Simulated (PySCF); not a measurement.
Gas-phase reaction: GeH2Cl2 + HCl ⇌ GeHCl3 + H2

Method: PySCF energies plus ideal-gas RRHO corrections (1 bar). † marks an energy on the PBE0/def2-TZVP geometry and frequencies; other levels use their own. 6-31G* has spherical d functions here. All species are closed-shell singlets. B3LYP is the form with VWN-RPA correlation. Ge: all electrons, no relativistic terms. The harmonic model lacks anharmonicity and excited electronic states, which grow with temperature; levels with a mode under 35 cm⁻¹ are left out.

ΔH° and ΔS° at 298 K: B3LYP/6-31G* -60 kJ, -27 J/K; HF/6-31G* -44 kJ, -29 J/K; HF/def2-TZVP† -45 kJ, -28 J/K; PBE/def2-SVP -56 kJ, -26 J/K.

Problem. With the heat capacities included, give log10 K (1 bar) at 500, 600, 800, 1800, 2000 K from B3LYP/6-31G*, HF/6-31G*, HF/def2-TZVP†, PBE/def2-SVP.

Solution. 
```json
[
 {"T (K)": "500", "B3LYP/6-31G*": "4.9", "HF/6-31G*": "3.2", "HF/def2-TZVP†": "3.3", "PBE/def2-SVP": "4.6"},
 {"T (K)": "600", "B3LYP/6-31G*": "3.9", "HF/6-31G*": "2.5", "HF/def2-TZVP†": "2.6", "PBE/def2-SVP": "3.6"},
 {"T (K)": "800", "B3LYP/6-31G*": "2.7", "HF/6-31G*": "1.6", "HF/def2-TZVP†": "1.7", "PBE/def2-SVP": "2.5"},
 {"T (K)": "1800", "B3LYP/6-31G*": "0.8", "HF/6-31G*": "0.2", "HF/def2-TZVP†": "0.3", "PBE/def2-SVP": "0.7"},
 {"T (K)": "2000", "B3LYP/6-31G*": "0.6", "HF/6-31G*": "0.1", "HF/def2-TZVP†": "0.2", "PBE/def2-SVP": "0.6"}
]
```
